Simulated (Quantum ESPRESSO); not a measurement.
A self-consistent single point of a (101) slab of La (cut from a parent of space group no. 194; 8 atoms in the cell) with Quantum ESPRESSO

Method of the run: LDA (PZ), GBRV 1.5 ultrasoft (LDA) pseudopotentials (plane waves; Quantum ESPRESSO).

The input file:

```fortran
&CONTROL
   calculation = 'scf',
   prefix = 'pwscf',
   outdir = './tmp',
   pseudo_dir = './',
   tprnfor = .true.,
   tefield = .true.,
   dipfield = .true.,
/
&SYSTEM
   ibrav = 0,
   nat = 8,
   ntyp = 1,
   ecutwfc = 40,
   ecutrho = 200,
   occupations = 'smearing',
   smearing = 'marzari-vanderbilt',
   degauss = 0.0099958,
   edir = 3,
   emaxpos = 0.970,
   eopreg = 0.05,
   eamp = 0.0,
/
&ELECTRONS
   conv_thr = 1.0e-11,
   mixing_beta = 0.4,
   mixing_mode = 'local-TF',
/
ATOMIC_SPECIES
La   138.9055  la_lda_v1.uspp.F.UPF
CELL_PARAMETERS {angstrom}
   3.81736700     0.00000000     0.00000000
  -1.90868350     7.02442900     0.00000000
   0.00000000     0.00000000    23.10040000
ATOMIC_POSITIONS {crystal}
La    0.52815200    0.05630400    0.32375600
La    0.79661000    0.59322000    0.30302500
La    0.91740400    0.83480800    0.44816500
La    0.18586200    0.37172400    0.42743000
La    0.30665550    0.61331100    0.57257000
La    0.57511350    0.15022700    0.55183500
La    0.69590750    0.39181500    0.69697500
La    0.96436550    0.92873100    0.67623900
K_POINTS {automatic}
6 6 1  0 0 0
```

Output, abridged:

```
     Presently no symmetry can be used with electric field
     G-vector sticks info
     --------------------
     sticks:   dense  smooth     PW     G-vecs:    dense   smooth      PW
     Sum        1523    1223    355               199551   142985   22977

     bravais-lattice index     =            0
     lattice parameter (alat)  =       7.2138  a.u.
     unit-cell volume          =    4180.1421 (a.u.)^3
     number of atoms/cell      =            8
     number of atomic types    =            1
     number of electrons       =        88.00
     number of Kohn-Sham states=           53
     kinetic-energy cutoff     =      40.0000  Ry
     charge density cutoff     =     200.0000  Ry
     scf convergence threshold =      1.0E-11
     mixing beta               =       0.4000
     number of iterations used =            8  local-TF  mixing
     Exchange-correlation= SLA  PZ   NOGX NOGC
                           (   1   1   0   0   0   0   0)

     crystal axes: (cart. coord. in units of alat)
               a(1) = (   1.000000   0.000000   0.000000 )
               a(2) = (  -0.500000   1.840124   0.000000 )
               a(3) = (   0.000000   0.000000   6.051396 )

     reciprocal axes: (cart. coord. in units 2 pi/alat)
               b(1) = (  1.000000  0.271721 -0.000000 )
               b(2) = (  0.000000  0.543442  0.000000 )
               b(3) = (  0.000000 -0.000000  0.165251 )

     ./la_lda_v1.uspp.F.UPF
     Pseudo is Ultrasoft + core correction, Zval = 11.0
     Using radial grid of  995 points,  8 beta functions with:
     Q(r) pseudized with  8 coefficients,  rinner =    1.700   1.700   1.700
                                                       1.700   1.700   1.700
                                                       1.700

     atomic species   valence    mass     pseudopotential
     La               11.00   138.90550     La( 1.00)

     No symmetry found

   Cartesian axes

   [... lines left out ...]
         6        La     tau(   6) = (   0.5000000   0.2764363   3.3393722  )
         7        La     tau(   7) = (   0.5000000   0.7209882   4.2176718  )
         8        La     tau(   8) = (   0.5000000   1.7089803   4.0921901  )

     number of k points=    20  Marzari-Vanderbilt smearing, width (Ry)=  0.0100
                       cart. coord. in units 2pi/alat
        k(    1) = (   0.0000000   0.0000000   0.0000000), wk =   0.0555556
        k(    2) = (   0.0000000   0.0905736   0.0000000), wk =   0.1111111
        k(    3) = (   0.0000000   0.1811472   0.0000000), wk =   0.1111111
   [... 17 lines left out ...]

     Dense  grid:   199551 G-vectors     FFT dimensions: (  36,  64, 200)

     Smooth grid:   142985 G-vectors     FFT dimensions: (  30,  60, 180)

     Initial potential from superposition of free atoms

     starting charge      87.7708, renormalised to      88.0000

     negative rho (up, down):  6.638E-01 0.000E+00

     Adding external electric field

     Computed dipole along edir(3) :
        Dipole               -0.0000 Ry au,         -0.0000 Debye
        Dipole field         -0.0000 Ry au,

        Potential amp.        0.0000 Ry
        Total length         41.4708 bohr
     Self-consistent Calculation

     iteration #  1     ecut=    40.00 Ry     beta= 0.40
     Davidson diagonalization with overlap
     ethr =  1.00E-02,  avg # of iterations =  2.0

     negative rho (up, down):  6.136E-01 0.000E+00

     Adding external electric field

     Computed dipole along edir(3) :
        Dipole                0.0076 Ry au,          0.0194 Debye
        Dipole field          0.0000 Ry au,

        Potential amp.       -0.0019 Ry
        Total length         41.4708 bohr

     total energy              =    -817.63385425 Ry
     estimated scf accuracy    <       5.78626339 Ry

     iteration #  2     ecut=    40.00 Ry     beta= 0.40
     Davidson diagonalization with overlap
     ethr =  6.58E-03,  avg # of iterations =  1.0

     negative rho (up, down):  4.940E-01 0.000E+00

     Adding external electric field

     Computed dipole along edir(3) :
        Dipole                0.0423 Ry au,          0.1074 Debye
        Dipole field          0.0001 Ry au,

        Potential amp.       -0.0105 Ry
   [... lines left out ...]

     iteration # 37     ecut=    40.00 Ry     beta= 0.40
     Davidson diagonalization with overlap
     ethr =  1.00E-13,  avg # of iterations =  1.9

     negative rho (up, down):  5.193E-01 0.000E+00

     Adding external electric field

     Computed dipole along edir(3) :
        Dipole                0.0001 Ry au,          0.0002 Debye
        Dipole field          0.0000 Ry au,

        Potential amp.       -0.0000 Ry
        Total length         41.4708 bohr

     total energy              =    -817.41857336 Ry
     estimated scf accuracy    <          3.9E-11 Ry

     iteration # 38     ecut=    40.00 Ry     beta= 0.40
     Davidson diagonalization with overlap
     ethr =  1.00E-13,  avg # of iterations =  4.0

     negative rho (up, down):  5.193E-01 0.000E+00

     Adding external electric field

     Computed dipole along edir(3) :
        Dipole                0.0001 Ry au,          0.0002 Debye
        Dipole field          0.0000 Ry au,

        Potential amp.       -0.0000 Ry
        Total length         41.4708 bohr
     End of self-consistent calculation

          k = 0.0000 0.0000 0.0000 ( 17883 PWs)   bands (ev):

   -29.5901 -29.5898 -29.3885 -29.3877 -29.0860 -28.9870 -28.9533 -28.9426
   -13.4977 -13.4857 -13.4108 -13.3342 -13.2717 -13.2694 -12.9522 -12.8516
   -12.8152 -12.8143 -12.7730 -12.6944 -12.6754 -12.6292 -12.6222 -12.4704
   -12.3775 -12.3561 -12.3550 -12.2920 -12.2695 -12.2246 -12.1459 -12.1349
     0.8260   1.4711   2.0671   2.2302   2.3290   2.4185   2.8473   2.8707
     3.4091   3.4550   3.6520   3.9197   3.9276   4.1662   4.1686   4.4224
     4.5159   4.5439   4.6783   4.8182   5.0082

          k = 0.0000 0.0906 0.0000 ( 17847 PWs)   bands (ev):

   -29.5882 -29.5879 -29.3905 -29.3897 -29.0798 -28.9916 -28.9581 -28.9396
   -13.4624 -13.4520 -13.3904 -13.3249 -13.2678 -13.2191 -12.9603 -12.8585
   -12.8215 -12.8197 -12.8186 -12.7325 -12.6777 -12.6242 -12.6162 -12.4927
   -12.3935 -12.3608 -12.3446 -12.3091 -12.2463 -12.2258 -12.1802 -12.1515
     0.9749   1.6003   2.1329   2.2697   2.3504   2.4765   2.7535   2.8237
     3.4391   3.5690   3.6573   3.8604   3.9120   4.1273   4.2096   4.3405
     4.4628   4.6166   4.6682   4.8544   4.8907

   [... 18 blocks of this kind left out ...]

     the Fermi energy is     3.8105 ev

!    total energy              =    -817.41857336 Ry
     estimated scf accuracy    <          9.2E-12 Ry
     smearing contrib. (-TS)   =       0.00063631 Ry
     internal energy E=F+TS    =    -817.41920966 Ry

     The total energy is F=E-TS. E is the sum of the following terms:
     one-electron contribution =   -1982.14961607 Ry
     hartree contribution      =    1004.17817553 Ry
     xc contribution           =    -390.05950049 Ry
     ewald contribution        =     550.61173137 Ry
     electric field correction =       0.00000000 Ry

     convergence has been achieved in  38 iterations

     negative rho (up, down):  5.193E-01 0.000E+00

     Forces acting on atoms (cartesian axes, Ry/au):

     atom    1 type  1   force =     0.00000026   -0.00350148    0.01483440
     atom    2 type  1   force =    -0.00000013    0.00535351    0.02256819
     atom    3 type  1   force =    -0.00000155   -0.00070506   -0.00677804
     atom    4 type  1   force =    -0.00000007    0.00050343   -0.00873042
     atom    5 type  1   force =    -0.00000069   -0.00050249    0.00872700
     atom    6 type  1   force =     0.00000187    0.00070743    0.00677812
     atom    7 type  1   force =    -0.00000196   -0.00535287   -0.02256904
     atom    8 type  1   force =     0.00000226    0.00349752   -0.01483021

     Total force =     0.042264     Total SCF correction =     0.000014

   JOB DONE.
```

The run converged in 38 iterations.

The starting cell was generated: these elements placed on a structure prototype, without a prior relaxation; it need not be a known phase or ordering of this composition. The slab is cut from that crystal, and its faces are unrelaxed. Its lattice was rescaled in the plane by a random factor within 2.5 % of one.

Cost on one core of a shared machine: roughly 20 min.
